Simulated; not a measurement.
# 1T-GeClI monolayer in a perpendicular field

Aim: how the 1T-GeClI monolayer screens a field along its normal, and what the field does to its bands. A positive field points along +c.

Method: plane-wave DFT, PBE-D4, built-in PAW.

This is a report of a sequence of runs, with most program output left out.

### 1. Set-up

The cell holds 3 atoms: 1 I, 1 Ge and 1 Cl. Its edges and angles: a = 3.684 Å, b = 3.684 Å, c = 20.301 Å, α = 90.0°, β = 90.0°, γ = 120.0°. Vacuum lies along c.

### 2. Relaxing the slab

The starting cell is a guess, so the in-plane lattice and the atoms are relaxed first, with the slab cut off from its images along the normal. The program lengthens the vector along the normal by itself, so c and the volume that it reports differ from the typed ones.

File input.yaml:

```yaml
crystal:
  lattice:
    - [3.68427, 0.0, 0.0]
    - [-1.842135, 3.1906714144, 0.0]
    - [0.0, 0.0, 20.3008001343]
  atoms:
    - { symbol: I, position: [0.6666666667, 0.3333333333, 0.4433322795] }
    - { symbol: Ge, position: [0.0, 0.0, 0.5126090043] }
    - { symbol: Cl, position: [0.3333333333, 0.6666666667, 0.5566677205] }
  periodic: [true, true, false]
kpoints:
  mp_grid: { grid: [12, 12, 1] }
hamiltonian:
  xc: pbe
  dispersion: d4
scf:
  occupations: { method: fermi_dirac, width: 0.05 }
  convergence: { dr2_threshold: 1.0e-09 }
relax:
  f_tol: 0.004
  max_steps: 90
  cell: {}
output:
  write_potential: true
  write_density: true
  volumetric_format: npy
```

The run is started by

```bash
dft run input.yaml --threads 2 --pin off --max-ram 3072MiB --backend cpu --events-out ev --progress --plain --runs-dir out
```

Elapsed: 5.1 min, on 2 threads of Arm Neoverse N1, shared host; peak memory 0.64 GiB.

Step by step:

| step | energy less that of the first step (eV) | largest force component (eV/Å) | volume (Å³) |
| --- | --- | --- | --- |
| 1 | 0.0000 | 5.9385 | 333.87 |
| 2 | -1.7295 | 3.2231 | 340.93 |
| 3 | -2.9491 | 1.2742 | 368.60 |
| 4 | -3.2204 | 0.2143 | 389.59 |
| 5 | -3.2111 | 0.6284 | 396.17 |
| 6 | -3.2331 | 0.0616 | 394.90 |
| 7 | -3.2379 | 0.0298 | 402.37 |
| 8 | -3.2384 | 0.0049 | 405.14 |
| 9 | -3.2384 | 0.0014 | 405.04 |
| 10* | -3.2446 | 0.0016 | 405.04 |
| 11 | -3.2451 | 0.0063 | 408.29 |
| 12 | -3.2452 | 0.0092 | 410.18 |
| 13 | -3.2463 | 0.0204 | 417.25 |
| 14 | -3.2310 | 0.2977 | 424.89 |
| 15 | -3.2464 | 0.0115 | 416.53 |
| 16 | -3.2465 | 0.0037 | 416.15 |
| 17* | -3.2467 | 0.0037 | 416.15 |

Relaxation steps marked * repeat the geometry before them on a plane-wave basis chosen anew for their cell, so energy and pressure can jump there. Relaxation steps 5, 14 were tried and not accepted.

Forces are held to the 6 operations that the run works with; a distortion that breaks them can't arise in this run.

| cell as run | before | after | change |
| --- | --- | --- | --- |
| a (Å) | 3.684 | 4.113 | +11.6 % |
| b (Å) | 3.684 | 4.113 | +11.6 % |

The atoms that moved most (Å, along periodic axes as changes of fractional coordinates times the final cell, across vacuum about the mean position):

| atom | dx | dy | dz | length |
| --- | --- | --- | --- | --- |
| Cl3 | 0.000 | 0.000 | 0.493 | 0.493 |
| I1 | 0.000 | 0.000 | -0.482 | 0.482 |
| Ge2 | 0.000 | 0.000 | -0.011 | 0.011 |

Final coordinates:

```xyz
3
Lattice="4.1133 0.0000 0.0000 -2.0566 3.5622 0.0000 0.0000 0.0000 28.4016" Properties=species:S:1:pos:R:3
I     2.0566    1.1874    8.5184
Ge    0.0000    0.0000   10.3953
Cl    0.0000    2.3748   11.7935
```

This step gave:

```
gap on the k-mesh : 2.650 eV
```

The lattice constant a goes from 3.684 to 4.113 Å.

### 3. Atoms held, field 0

A sawtooth potential applies the field, turning back in the middle of the vacuum. With the dipole correction the typed value is the field outside the slab. The induced dipole is small, so the SCF threshold is tight.

The cell differs from the one that the last finished run ended in (c 28.402 → 21.275 Å).

File input.yaml:

```yaml
crystal:
  lattice:
    - [4.1132588158, 0.0, 0.0]
    - [-2.0566294079, 3.5621866268, 0.0]
    - [0.0, 0.0, 21.275144668]
  atoms:
    - { symbol: I, position: [0.6666666667, 0.3333333333, 0.4230288508] }
    - { symbol: Ge, position: [0.0, 0.0, 0.5112526594] }
    - { symbol: Cl, position: [0.3333333333, 0.6666666667, 0.5769711492] }
kpoints:
  mp_grid: { grid: [18, 18, 1] }
  band_path:
    path: [[0, 0, 0], [0.5, 0, 0], [0.33333333, 0.33333333, 0], [0, 0, 0]]
    npoints: 16
hamiltonian:
  xc: pbe
  dispersion: d4
scf:
  occupations: { method: fermi_dirac, width: 0.02585 }
  convergence: { dr2_threshold: 1.0e-10 }
efield:
  axis: 3
  dipole_correction: true
  ramp_position: 0.97
  ramp_width: 0.06
  amplitude: 0
output:
  dos: { projected: true, e_range: [-6, 5] }
  bader: true
  write_potential: true
  write_density: true
  volumetric_format: npy
  elf: true
```

Wall time 57 s (2 threads); peak memory 0.67 GiB; 1.7 min of CPU time.

Numbers from this step:

```
gap on the k-mesh                  : 2.646 eV
dipole along the normal            : -0.06228 e·Å
gap along the path                 : 2.636 eV
smallest direct gap along the path : 2.880 eV
step between the vacuum levels     : 0.7692 eV
ionisation energy, upper face      : 6.973 eV
electron affinity, upper face      : 4.337 eV
ionisation energy, lower face      : 6.204 eV
gap, the smaller of path and mesh  : 2.636 eV
```

Running mean over a fixed 2.5 Å (it still follows the layers) of the planar mean; the ramp of the sawtooth is left out. Electron's electrostatic potential energy less the Fermi level against z:

| z (Å) | electron's electrostatic potential energy less the Fermi level (eV) |
| --- | --- |
| 2.95 | 4.85 |
| 3.40 | 4.85 |
| 3.84 | 4.85 |
| 4.14 | 4.85 |
| 4.58 | 4.85 |
| 5.02 | 4.84 |
| 5.47 | 4.84 |
| 5.91 | 4.82 |
| 6.21 | 4.77 |
| 6.65 | 4.57 |
| 7.09 | 3.86 |
| 7.53 | 2.74 |
| 7.98 | 1.63 |
| 8.42 | 0.386 |
| 8.72 | -0.346 |
| 9.16 | -1.36 |
| 9.60 | -2.29 |
| 10.05 | -2.83 |
| 10.49 | -3.10 |
| 10.79 | -3.24 |
| 11.23 | -3.55 |
| 11.67 | -3.31 |
| 12.12 | -1.87 |
| 12.56 | -0.136 |
| 12.85 | 0.877 |
| 13.30 | 2.44 |
| 13.74 | 4.08 |
| 14.18 | 5.19 |
| 14.63 | 5.52 |
| 15.07 | 5.59 |
| 15.37 | 5.61 |
| 15.81 | 5.61 |
| 16.25 | 5.61 |
| 16.70 | 5.61 |
| 17.14 | 5.61 |
| 17.43 | 5.61 |
| 17.88 | 5.61 |
| 18.32 | 5.61 |

The density of states has structure finer than the step of the table below, so its rows give means over 0.25 eV, whole bins alone (the curve runs from -6 to 3.26 eV). Peaks (eV: height): -4.650: 8.73, -2.830: 9.66, -2.660: 11.4, -2.530: 12.3, -1.510: 11.5, 2.680: 13.0, 2.990: 17.7.

The density of states by energy, zero at the Fermi level of the run, which the smearing sets inside the gap; means over each step:

| energy (eV) | density of states (states/eV a cell) |
| --- | --- |
| -5.25 | 0 |
| -5.00 | 0.564 |
| -4.75 | 3.50 |
| -4.50 | 2.43 |
| -4.25 | 2.63 |
| -4.00 | 3.44 |
| -3.75 | 4.67 |
| -3.50 | 3.74 |
| -3.25 | 1.78 |
| -3.00 | 0.910 |
| -2.75 | 6.14 |
| -2.50 | 3.89 |
| -2.25 | 2.71 |
| -2.00 | 2.34 |
| -1.75 | 2.79 |
| -1.50 | 5.84 |
| -1.25 | 0.519 |
| -1.00 | 0 |
| -0.75 | 0 |
| -0.50 | 0 |
| -0.25 | 0 |
| 0.00 | 0 |
| 0.25 | 0 |
| 0.50 | 0 |
| 0.75 | 0 |
| 1.00 | 0 |
| 1.25 | 0.0562 |
| 1.50 | 0.603 |
| 1.75 | 1.84 |
| 2.00 | 2.37 |
| 2.25 | 3.50 |
| 2.50 | 3.60 |
| 2.75 | 5.38 |
| 3.00 | 6.63 |

Projected DOS per atom over height of the atomic layer and energy from the Fermi level. Layers: I Ge Cl from below.

Ten even steps from '_' (0.00 states/eV) to '@' (2.99 states/eV), each cell a mean:
```
::%%..
::@@..
..%%..
__==__
______
______
______
______
______
______
______
##::--
++__..
%%__--
##__++
..__==
::::@@
..::**
::::==
......
______
______
```
Columns: height of the atomic layer (Å) from 9 to 12.3 (not evenly spaced); rows upwards: energy from the Fermi level (eV) from -5.96 to 3.22.

Electronic bands along the path, in eV, zero at the Fermi level of the run, which the smearing sets inside the gap:

| point | band 16 | band 17 | band 18 | band 19 | band 20 | band 21 | band 22 | band 23 |
| --- | --- | --- | --- | --- | --- | --- | --- | --- |
| Γ | -2.86 | -1.90 | -1.60 | -1.60 | 1.28 | 2.11 | 2.11 | 4.38 |
| halfway | -3.28 | -2.69 | -1.93 | -1.49 | 1.67 | 2.59 | 2.84 | 4.99 |
| M | -3.64 | -2.62 | -2.19 | -2.09 | 2.01 | 2.85 | 2.95 | 4.75 |
| halfway | -3.76 | -2.69 | -2.55 | -1.65 | 2.47 | 2.67 | 3.03 | 5.40 |
| K | -4.15 | -2.83 | -2.54 | -1.51 | 2.40 | 3.05 | 3.05 | 6.78 |
| halfway | -3.23 | -2.71 | -2.25 | -1.37 | 2.06 | 2.42 | 2.93 | 5.24 |
| Γ | -2.86 | -1.90 | -1.60 | -1.60 | 1.28 | 2.11 | 2.11 | 4.38 |

Valence density in the ca plane at fractional y = 0.000, with atoms of Ge within 0.2 Å of it. It is the smooth field of the valence electrons, not physical close to the nuclei.

Values in e/Å³, 6 rows by 16 columns, each cell a mean:
```
 0  0  0  0  0  0  0  0  3  6  0  0  0  0  0  0
 0  0  0  0  0  0  0  0  0  0  0  0  0  0  0  0
 0  0  0  0  0  0  0  0  0  0  0  0  0  0  0  0
 0  0  0  0  0  0  0  0  0  0  0  0  0  0  0  0
 0  0  0  0  0  0  0  0  0  0  0  0  0  0  0  0
 0  0  0  0  0  0  0  0  5 12  0  0  0  0  0  0
```
Columns run along c (16.0 Å, from fractional 0.09 to 0.84 of the cell), rows up along a (4.1 Å). Atoms in or near the plane, at fractional coordinates: Ge at (0.51, 0.00).

Electrostatic potential energy in the ca plane at fractional y = 0.000, with atoms of Ge within 0.2 Å of it. With pseudopotentials it is smooth inside the atoms' cores, unlike the true potential.

Ten even steps from '0' (-25 eV) to '9' (3 eV), each cell a mean:
```
99999999999999998720000589999999999999999999
99999999999999998851003789999999999999999999
99999999999999988876557899999999999999999999
99999999999998888888888899999999999999999999
99999999999998767889999889999999999999999999
99999999999998767889999889999999999999999999
99999999999998877888888889999999999999999999
99999999999999888887778899999999999999999999
99999999999999998863125789999999999999999999
99999999999999998730001689999999999999999999
99999999999999998610000489999999999999999999
```
Columns run along c (16.0 Å, from fractional 0.17 to 0.92 of the cell; values clipped at the 3rd and 97th percentile), rows up along a (4.1 Å). Atoms in or near the plane, at fractional coordinates: Ge at (0.51, 0.00).

ELF in the ca plane at fractional y = 0.000, with atoms of Ge within 0.2 Å of it. It is the smooth field of the valence electrons, not physical close to the nuclei.

Ten even steps from '0' (0.00) to '9' (0.75), each cell a mean:
```
00000000000000001352014530000000000000000000
00000000000001222355455420000000000000000000
00000000000135665444543222210000000000000000
00000000001468998742222466531000000000000000
00000000013589999852014799753100000000000000
00000000013689999962014899863100000000000000
00000000002579999852113678742100000000000000
00000000001257887543433344321000000000000000
00000000000013443345554311100000000000000000
00000000000000011354235520000000000000000000
00000000000000001451004640000000000000000000
```
Columns run along c (16.0 Å, from fractional 0.17 to 0.92 of the cell), rows up along a (4.1 Å). Atoms in or near the plane, at fractional coordinates: Ge at (0.51, 0.00).

The gap is 2.64 eV, with the valence edge 6.97 eV and the conduction edge 4.34 eV under the upper vacuum level. Spin-orbit coupling, left out in this run, matters for the bands of elements this heavy.

### 4. Atoms held, field 0.05 V/Å

Edit input.yaml of step 3 so:

```diff
@@ -25,6 +25,4 @@
   ramp_width: 0.06
-  amplitude: 0
+  amplitude: 0.05
 output:
-  dos: { projected: true, e_range: [-6, 5] }
-  bader: true
   write_potential: true
@@ -32,2 +30 @@
   volumetric_format: npy
-  elf: true
```

Wall time 47 s (2 threads); peak memory 0.64 GiB; 86 s of CPU time.

The dipole is -0.0421 e·Å, 0.0201 e·Å from its value without field, and the gap 2.637 eV.

### 5. Atoms held, field -0.05 V/Å

Edit input.yaml of step 4 so:

```diff
@@ -25,3 +25,3 @@
   ramp_width: 0.06
-  amplitude: 0.05
+  amplitude: -0.05
 output:
```

Wall time 47 s (2 threads); peak memory 0.65 GiB; 88 s of CPU time.

The dipole is -0.0824 e·Å, -0.0201 e·Å from its value without field, and the gap 2.635 eV.

### 6. Atoms held, field 0.1 V/Å

Edit input.yaml of step 5 so:

```diff
@@ -25,3 +25,3 @@
   ramp_width: 0.06
-  amplitude: -0.05
+  amplitude: 0.1
 output:
```

Wall time 49 s (2 threads); peak memory 0.63 GiB.

The dipole is -0.0220 e·Å, 0.0403 e·Å from its value without field, and the gap 2.637 eV.

### 7. Atoms held, field 0.2 V/Å

Edit input.yaml of step 6 so:

```diff
@@ -25,3 +25,3 @@
   ramp_width: 0.06
-  amplitude: 0.1
+  amplitude: 0.2
 output:
```

Run time: 48 s. Hardware: 2 threads; peak memory 0.64 GiB.

The dipole is 0.0184 e·Å, 0.0806 e·Å from its value without field, and the gap 2.638 eV.

### 8. Single point, field 0.3 V/Å

Edit input.yaml of step 7 so:

```diff
@@ -25,4 +25,6 @@
   ramp_width: 0.06
-  amplitude: 0.2
+  amplitude: 0.3
 output:
+  dos: { projected: true, e_range: [-6, 5] }
+  bader: true
   write_potential: true
@@ -30 +32,2 @@
   volumetric_format: npy
+  elf: true
```

Run time: 61 s. Hardware: 2 threads; peak memory 0.64 GiB.

The dipole is 0.0587 e·Å, 0.121 e·Å from its value without field, and the gap 2.638 eV.

### 9. Response, atoms held

This step: plane-wave DFT, PBE-D4, built-in PAW; response to a field along the normal, atoms held.

The dipoles give the slope, and the difference of two potentials shows where the field is screened.

Numbers from this step:

```yaml
equivalent_conductor_thickness_p_eps_0ae: 4.975 Å
distance_between_the_outer_atoms: 3.275 Å
```

Table of dipole of the cell by applied field:

| applied field (V/Å) | dipole of the cell (e·Å) |
| --- | --- |
| -0.050 | -0.0824 |
| 0.000 | -0.0623 |
| 0.050 | -0.0421 |
| 0.100 | -0.0220 |
| 0.200 | 0.0184 |
| 0.300 | 0.0587 |

Local field over the applied field, running mean. From the potentials at -0.05 and 0.05 V/Å; running mean over 2.5 Å. Local field over applied field against z:

| z (Å) | local field over applied field |
| --- | --- |
| 4.5 | 0.999 |
| 5.0 | 0.995 |
| 5.5 | 0.986 |
| 6.0 | 0.960 |
| 6.5 | 0.898 |
| 7.0 | 0.780 |
| 7.5 | 0.618 |
| 8.0 | 0.440 |
| 8.5 | 0.272 |
| 9.0 | 0.143 |
| 9.5 | 0.0810 |
| 10.0 | 0.0656 |
| 10.5 | 0.0715 |
| 11.0 | 0.0959 |
| 11.5 | 0.143 |
| 12.0 | 0.226 |
| 12.5 | 0.357 |
| 13.0 | 0.521 |
| 13.5 | 0.685 |
| 14.0 | 0.827 |
| 14.5 | 0.926 |
| 15.0 | 0.974 |
| 15.5 | 0.992 |
| 16.0 | 0.998 |
| 16.5 | 0.999 |
| 17.0 | 1.000 |

Electrons, planar mean, per unit field. Induced electron density against z:

| z (Å) | induced electron density (e/Å³ per V/Å) |
| --- | --- |
| 4.14 | 2.4e-6 |
| 4.58 | 7.0e-6 |
| 5.02 | 2.0e-5 |
| 5.47 | 5.7e-5 |
| 5.91 | 1.5e-4 |
| 6.35 | 3.9e-4 |
| 6.80 | 9.2e-4 |
| 7.24 | 0.00195 |
| 7.68 | 0.00324 |
| 8.13 | 0.00307 |
| 8.57 | 0.00148 |
| 9.01 | 8.0e-4 |
| 9.46 | 8.7e-5 |
| 9.90 | -4.3e-4 |
| 10.34 | -5.0e-4 |
| 10.93 | 2.0e-4 |
| 11.38 | 1.1e-4 |
| 11.82 | -8.9e-4 |
| 12.26 | -0.00146 |
| 12.71 | -0.00228 |
| 13.15 | -0.00318 |
| 13.59 | -0.00209 |
| 14.04 | -9.4e-4 |
| 14.48 | -3.7e-4 |
| 14.92 | -1.3e-4 |
| 15.37 | -4.4e-5 |
| 15.81 | -1.4e-5 |
| 16.25 | -4.4e-6 |
| 16.70 | -1.3e-6 |
| 17.14 | -4.2e-7 |

The smaller of the gaps on the path and on the k-mesh, counted as 0 under 0.03 eV. The gap stays at 2.64 eV for applied field from -0.05 to 0.3 V/Å.

By hand: between -0.05 and 0.05 V/Å the dipole changes by 0.04027 e·Å, a slope of 0.4027 e·Å²/V. A perfect conductor of thickness t has p = ε₀AEt, so t = 180.95 × 0.4027 / 14.652 = 4.97 Å (e/ε₀ = 180.95 V·Å, A in Å²).

The induced dipole is that of a conductor 4.98 Å thick.

### 10. Field on, atoms free, field 0.1 V/Å

This step: plane-wave DFT, PBE-D4, built-in PAW.

Now the atoms may follow the field. A weak field makes forces of meV/Å to tens of meV/Å, so the force tolerance is set well below the usual one.

input.yaml, the sections that differ from step 8:

```yaml
kpoints:
  mp_grid: { grid: [12, 12, 1] }
efield:
  axis: 3
  dipole_correction: true
  ramp_position: 0.97
  ramp_width: 0.06
  amplitude: 0.1
relax:
  f_tol: 0.001
  max_steps: 60
output:
  write_potential: true
  write_density: true
  volumetric_format: npy
# crystal, hamiltonian, scf: as in step 8
```

Elapsed: 58 s, on 2 threads; peak memory 0.52 GiB; 64 s of CPU time.

No atom moved by 0.005 Å in the relaxation.

Numbers from this step:

```yaml
gap_on_the_k_mesh: 2.654 eV
dipole_along_the_normal: -0.01925 e·Å
```

The relaxation took 3 steps and lowered the energy by 1.5e-4 eV; the largest force on the free atoms ends at 2.5e-4 eV/Å.

The dipole is -0.0192 e·Å, 0.0430 e·Å from its value without field, and the gap on the mesh 2.654 eV.

### 11. Field on, atoms free, field -0.1 V/Å

The opposite sign, again from the field-free geometry; the difference of the two cancels what relaxes without a field.

Edit input.yaml of step 10 so:

```diff
@@ -22,3 +22,3 @@
   ramp_width: 0.06
-  amplitude: 0.1
+  amplitude: -0.1
 relax:
```

Elapsed: 75 s, on 2 threads; peak memory 0.52 GiB; 64 s of CPU time.

(Part 1 of 2 ends here.)

[Logs are printed without paths, hosts, clocks, repeated set-up lines and the standing remarks that a program may print on its own settings, such as how far it seeks lower states.]

[Hosts, paths, dates, database ids (printed as entryN), source tags and the programs' standing remarks are cut or masked in the printed files.]

[Maps of the electrostatic potential energy from the program leave out the sawtooth potential of an applied field or a dipole correction, so their vacuum need not be flat; planar profiles and work functions include it.]

[The density of states shown here was stored with 400 of the rows of the run's finer table, so its peaks can read low, often by over a quarter, or be missed, and its means over a window can be off by a tenth or more.]
